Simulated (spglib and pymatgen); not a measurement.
Space group Pnma (No. 62); a = 11.757 Å, b = 3.695 Å, c = 10.316 Å, α = 90.00°, β = 90.00°, γ = 90.00°

```
atom  site  symmetry       x       y       z
----  ----  --------  ------  ------  ------
Nd      4c       .m.  0.2004  0.2500  0.9172
Co      4c       .m.  0.0122  0.7500  0.2917
Co      4c       .m.  0.4895  0.2500  0.4037
Co      4c       .m.  0.1745  0.2500  0.2208
Co      4c       .m.  0.1967  0.2500  0.6170
Co      4c       .m.  0.4341  0.2500  0.0317
P       4c       .m.  0.1114  0.2500  0.4191
P       4c       .m.  0.3663  0.2500  0.2236
P       4c       .m.  0.1057  0.7500  0.1056
```

Do the factor-group analysis of the Γ-point phonons.

Point group mmm, 36 atoms in the primitive cell, 108 modes. Γ = 18Ag + 9B1g + 18B2g + 9B3g + 9Au + 18B1u + 9B2u + 18B3u. Acoustic: B1u + B2u + B3u. IR active: 17B1u + 8B2u + 17B3u. Raman active: 18Ag + 9B1g + 18B2g + 9B3g. Silent: 9Au. (Labels as in phonopy's character tables, standard setting.)

Which tensor components does the point group allow?


| Property | Result |
|---|---|
| Point group | mmm |
| Centre of inversion | yes |
| Chiral (Sohncke) group | no |
| Spontaneous polarisation | forbidden |
| Dielectric tensor | 3 independent; non-zero ε11, ε22, ε33 |
| Piezoelectric tensor | all zero |
| Elastic tensor | 9 independent; non-zero C11, C12, C13, C22, C23, C33, C44, C55, C66 |

(Cartesian frame: a along x, b in the xy plane; Voigt indices.)

Structure: Materials Project mp-1200320, relaxed with DFT. Worked out with spglib and pymatgen to 0.01 Å.
